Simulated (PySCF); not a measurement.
Ligand exchange on a metal centre used in film growth or etching (Nb Cl-OH). All species are isolated molecules in the gas phase. One relaxed conformer stands for each flexible species; it need not be the lowest. In the def2 sets, heavy atoms carry core potentials. All members: neutral, multiplicity 1. Level: TPSSh-D3(BJ)/def2-TZVP // BP86-D3(BJ)/def2-SVP (PySCF), beside PBE-D3(BJ)/def2-TZVP // BP86-D3(BJ)/def2-SVP (PySCF) at the same geometries.  Orbital energies are measured against the vacuum level.

| species | HOMO, PBE (eV) | HOMO, TPSSh-D3(BJ) (eV) |
|---|---|---|
| [Nb(Cl)5] | -7.85 | -8.51 |
| [Nb(Cl)3(OH)2] | -7.39 | -8.09 |
| [Nb(Cl)2(OH)3] | -7.06 | -7.75 |
| [Nb(Cl)(OH)4] | -6.97 | withheld |
| [Nb(OH)5] | -6.93 | -7.68 |

Q: Fit y = a + b·x, y being the HOMO at the first level, to the 4 complete rows by least squares, with x = the PBE value in eV. Give a, b and the rms residual, and predict the withheld value.

A: Means of the 4 rows: x̄ = -7.3075, ȳ = -8.0075 eV. Σ(x − x̄)² = 0.50487 and Σ(x − x̄)(y − ȳ) = 0.46677, so b = 0.925 and a = ȳ − b·x̄ = -1.248 eV. The rms residual is 0.018 eV. At x = -6.97 the line gives -7.70 eV. The run for [Nb(Cl)(OH)4] gave -7.65 eV, so the line is off by 0.05 eV, more than twice the rms residual.

Codes: PySCF.
